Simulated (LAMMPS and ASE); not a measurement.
Interatomic potentials scored against PBE on 5 thermal frames of AlGa3N4 (Pm), 96 atoms, from CHGNet MD at 800 K and 0 GPa (started from the crystal; by its diffusion the run was solid).

Reference: DFT, PBE, plane waves, the unnamed code's default PAW set, run with the unnamed code at one k-point, whose own sampling error enters the misses (most for metals); rms force 1.29 eV/Å, static pressure 0.6 GPa, which carries the basis error of a finite cutoff. Potentials ran in LAMMPS and ASE. The frames were drawn by CHGNet 0.3.0, which favours it. The MPtrj networks were trained on PBE and PBE+U, and their training set holds relaxations of crystals, many of these compositions among them. Potentials trained on another functional, or fitted to measurement, also carry the gap between that and the reference.

- SevenNet-l3i5: SevenNet-l3i5, trained on MPtrj
- CHGNet 0.3.0: CHGNet 0.3.0, trained on MPtrj (PBE and PBE+U)
- SevenNet-0: SevenNet-0, trained on MPtrj
- CHGNet r2SCAN: CHGNet transfer-learned on r2SCAN data

```
potential      force RMSE (eV/Å)  RMSE over rms force  force correlation  relative energy RMSE (meV/atom)  static pressure miss (GPa)
-------------  -----------------  -------------------  -----------------  -------------------------------  --------------------------
SevenNet-l3i5              0.098                 0.08               1.00                             0.63                        -0.6
SevenNet-0                  0.14                 0.11               1.00                             0.85                        -1.1
CHGNet 0.3.0                0.34                 0.26               0.99                              2.0                        -1.3
CHGNet r2SCAN               0.51                 0.39               0.99                              2.5                        -6.1
```
